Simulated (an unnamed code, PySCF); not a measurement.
FSi, SMILES F[Si] (connectivity only; charge and spin as stated), charge +1, multiplicity 1.

Geometry optimised at B3LYP-D3(BJ)/def2-TZVPD.

Two levels are set side by side: PBE/def2-TZVPD (unnamed code) and EOM-CCSD/aug-cc-pVDZ (PySCF). PBE by ΔSCF, the other level by its IP root; same geometry, the bases differ. Differences are taken from unrounded values.

```
quantity                         EOM-CCSD
-------------------------------  --------
vertical ionisation energy (eV)     20.94
```

**Question.** What does PBE give, and how far is it from EOM-CCSD? (An estimate is asked for; the answer gives what the named calculation found.)

**Answer.** 
```json
[
 {"quantity": "vertical ionisation energy (eV)", "PBE": "20.80", "PBE minus EOM-CCSD": "-0.13"}
]
```

On these quantities the two levels nearly agree.
